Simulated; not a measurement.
Job for the program: R-BHLYP/def2-TZVPP on GeH4Se2 (SMILES [GeH3][Se][SeH]).

Input for the program:
```yaml
crystal:
  periodic: [false, false, false]
  atoms:
    - {symbol: Ge, position_ang: [-1.08080525, -0.29446470, -0.26514603]}
    - {symbol: Se, position_ang: [0.94899356, 0.45019483, -1.27431161]}
    - {symbol: Se, position_ang: [1.99104867, 1.23857939, 0.69803034]}
    - {symbol: H, position_ang: [-1.95669734, -0.82572889, -1.41390599]}
    - {symbol: H, position_ang: [-0.76264401, -1.41169736, 0.73996200]}
    - {symbol: H, position_ang: [-1.75777729, 0.88719472, 0.44302527]}
    - {symbol: H, position_ang: [2.61788167, -0.04407802, 1.07234604]}
basis:
  gaussian:
    orbitals: def2-TZVPP
hamiltonian:
  xc: {name: BHLYP}
scf: {lower_state_search: off}
```

Output:

```
WARN dft: RAYON_NUM_THREADS=1 ignored (pool sized by the plan → 1); use --threads N
Functional definition: BHLYP
these checks for a lower state are left out or cut short: stability, starts, cluster_reference, orbital_swaps, neighbouring_geometries, increment
integrals: 0.16 GiB planned
1626 factors; their error is unknown
mean field: 1.42 GiB planned
mean field evaluation 1: about -187279.6763 eV, gradient 1.4e1 eV
mean field evaluation 2: about -187279.8855 eV, gradient 1.0e1 eV
mean field evaluation 4: about -187279.9645 eV, gradient 3.4e-1 eV
mean field evaluation 8: about -187279.9653 eV, gradient 3.1e-2 eV
mean field evaluation 16: about -187282.2324 eV, gradient 4.0e-4 eV
mean field -187282.23235056 eV, -6882.4950944268 hartree, gradient 2.9e-6 eV, S^2 0.000000; 0 other end points of the search recorded, 0 dependent functions left out
reference -187282.23252817 eV, -6882.4951009535 hartree; 52, 52 occupied and 148, 148 virtual orbitals, 1626 factors
Total energy: -187282.23252817 eV, -6882.4951009535 hartree
Checks for a lower state left out: stability, starts, cluster_reference, orbital_swaps, neighbouring_geometries, increment
```

Self-consistency was reached.

Cost: around 6 core-seconds (rough).
